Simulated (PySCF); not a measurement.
Gas-phase reaction: 4 NaOH + O₂ → 2 Na₂O + 2 H₂O₂

Method: PySCF energies plus ideal-gas RRHO corrections (1 bar). Table values come from the NASA 1993 polynomials. After a fit of one offset per element over all species, the range-separated, M06-2X, PBE0/def2-QZVP and CCSD(T)/def2-TZVPP enthalpies, where run, lie to one side of the table for NaOH (+16 kJ/mol), Na₂O (+27 kJ/mol): a fault of the table's entry, another state or a shared error of the levels is possible; this was not checked at source. † marks an energy on the PBE0/def2-TZVP geometry and frequencies. MP2 and CCSD(T) freeze the core. Open shells (unrestricted): O₂ (multiplicity 3); the rest are closed-shell singlets. For Na the outer core is correlated in a valence basis, which is rough. MP2 isn't extrapolated to the basis-set limit. CCSD(T) isn't extrapolated to the basis-set limit. The table's entry may be an old estimate for NaOH, Na₂O (not checked at source). Warning, large T1 diagnostic: Na₂O (CCSD(T)/def2-TZVPP†).

MP2/def2-TZVPP† gives ΔH°(298 K) = 414.2 kJ.

**Question.** What does CCSD(T)/def2-TZVPP† give, and where does the table lie?

**Answer.** CCSD(T)/def2-TZVPP†: 424.6 kJ. Table: 435.6 kJ.
